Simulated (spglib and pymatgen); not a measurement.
```cif
data_Cd3F18Pb3
_chemical_formula_sum 'Cd3 Pb3 F18'
_space_group_name_H-M_alt 'R-3 :H'
_space_group_IT_number 148
_space_group_name_Hall '-R 3'
_cell_length_a 5.28790
_cell_length_b 5.28790
_cell_length_c 15.33581
_cell_angle_alpha 90.000
_cell_angle_beta 90.000
_cell_angle_gamma 120.000
loop_
_atom_site_label
_atom_site_type_symbol
_atom_site_symmetry_multiplicity
_atom_site_Wyckoff_symbol
_atom_site_fract_x
_atom_site_fract_y
_atom_site_fract_z
_atom_site_occupancy
Cd1 Cd 3 b 0.00000 0.00000 0.50000 1
Pb1 Pb 3 a 0.00000 0.00000 0.00000 1
F1 F 18 f 0.00446 0.32011 0.08007 1
```

### Question
Treat the ions as point charges Cd +2, Pb +4, F -1: what are the Madelung potentials and the lattice sum per formula unit?

### Answer
Ewald energy -126.82 eV per CdPbF6 (-12236 kJ/mol). Potentials: Cd (3b) -20.51 V, Pb (3a) -34.97 V, F (18f) 12.12 V (zero of potential: the cell average). This is the point-charge term alone, without repulsion, polarisation or covalency.

The structure is the DFT-relaxed one (GGA, GGA+U or r2SCAN) of Materials Project entry mp-37216. (spglib and pymatgen; tolerance 0.01 Å.)
